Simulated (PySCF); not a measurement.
Gas-phase reaction: 2 SiHCl + 6 H → Si2H6 + 2 HCl

Method: PySCF energies plus ideal-gas RRHO corrections (1 bar). † marks an energy on the PBE0/def2-TZVP geometry and frequencies; other levels use their own. 6-31G* has spherical d functions here. Open shells (unrestricted): H (multiplicity 2); the rest are closed-shell singlets. B3LYP is the form with VWN-RPA correlation. SiHCl: computed as isolated molecules; such fragments, hydroxides, amides, oligomers or adducts are transient or little studied in the gas.

| level | ΔH°(298 K), kJ |
|---|---|
| B3LYP/def2-TZVP† | -1525 |
| HF/6-31G* | … |
| M06-2X/def2-TZVP† | -1487 |
| PBE/def2-TZVP† | -1471 |
| PBE0/def2-SVP† | … |
| PBE0/def2-TZVP | -1496 |
| ωB97M-V/def2-TZVP† | … |
| ωB97X-V/def2-TZVP† | … |

Question: Complete the blanks.

Answer: 
- HF/6-31G*, ΔH°(298 K), kJ: -1190
- PBE0/def2-SVP†, ΔH°(298 K), kJ: -1495
- ωB97M-V/def2-TZVP†, ΔH°(298 K), kJ: -1504
- ωB97X-V/def2-TZVP†, ΔH°(298 K), kJ: -1541
